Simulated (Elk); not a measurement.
A self-consistent single point of CsAu (Pm-3m, 2 atoms in the cell) with Elk.

Level of theory: LDA (PW92), all-electron FP-LAPW, Elk's shipped species files, APW+lo basis with extra local orbitals run with Elk.

```yaml
crystal:
  lattice:
    - [4.18306, 0.00000, 0.00000]
    - [0.00000, 4.18306, 0.00000]
    - [0.00000, 0.00000, 4.18306]
  atoms:
    - { symbol: Cs, position: [0.00000, 0.00000, 0.00000] }
    - { symbol: Au, position: [0.50000, 0.50000, 0.50000] }
```

Reference input (self-consistent single point, DFT, PBEsol, all-electron FP-LAPW, Elk's shipped species files, APW+lo basis with extra local orbitals): xctype = 22; rgkmax = 8; swidth = 0.00183747 Ha; ngridk = 6 6 6; gmaxvr = 16 1/bohr; nxlo = 2; lorbcnd = true; lmaxi = 2; maxscl = 100. This run's input differs from it in these lines:

```diff
@@ -2,5 +2,2 @@
   0
-
-xctype
-  22
```

The program printed (abridged):

```
│ Self-consistent loop started │
│ Loop number : 1 │
 total energy                :     -26823.0713170
│ Loop number : 2 │
 total energy                :     -26823.3299037
RMS change in Kohn-Sham potential (target) :   0.7677210465E-01 (  0.1000000000E-05)
Absolute change in total energy (target)   :   0.2585866406     (  0.1000000000E-03)
│ Loop number : 3 │
 total energy                :     -26823.6805246
RMS change in Kohn-Sham potential (target) :   0.7156668264E-01 (  0.1000000000E-05)
Absolute change in total energy (target)   :   0.4152676111     (  0.1000000000E-03)
│ Loop number : 4 │
   [... lines left out ...]
Absolute change in total energy (target)   :   0.1142065506E-02 (  0.1000000000E-03)
│ Loop number : 19 │
 total energy                :     -26821.6066105
RMS change in Kohn-Sham potential (target) :   0.8416026257E-07 (  0.1000000000E-05)
Absolute change in total energy (target)   :   0.3003400743E-03 (  0.1000000000E-03)
│ Loop number : 20 │
 total energy                :     -26821.6066138
RMS change in Kohn-Sham potential (target) :   0.2881045643E-07 (  0.1000000000E-05)
Absolute change in total energy (target)   :   0.7837179146E-04 (  0.1000000000E-03)
Convergence targets achieved

│ Loop number : 21 │

Energies :
 Fermi                       :     0.146637829921
 total energy                :     -26821.6066141

Density of states at Fermi energy :   0.4171242700E-02
 (states/Hartree/unit cell)

Estimated indirect band gap :   0.3064425222E-01
 from k-point     20 to k-point      4
Estimated direct band gap   :   0.5255039848E-01
 at k-point     20

Charges :
 core                        :    84.00000000
 valence                     :    50.00000000
 interstitial                :    2.871233361
 muffin-tins (core leakage)
  species :    1 (Cs)
   atom    1                 :    53.02019727     (  0.1251095512E-04)
  species :    2 (Au)
   atom    1                 :    78.10856937     (  0.9727551756E-04)
 total in muffin-tins        :    131.1287666
 total calculated charge     :    133.9924180
 total charge                :    134.0000000
 error                       :   0.7581965819E-02

│ Self-consistent loop stopped │
```

The run converged in 21 iterations. The count includes the last loop, which Elk runs after its targets are met. Against the reference run the gap on the mesh goes from 0.854 to 0.834 eV.

The starting cell comes from a database of computed structures (which also holds hypothetical and non-ambient phases and stackings), without a prior relaxation at this level. Its lattice was rescaled by a random factor within 2.5 % of one. Spin-orbit coupling is off. Values depend on the basis (sphere radii, cutoffs, local orbitals), which need not be converged.
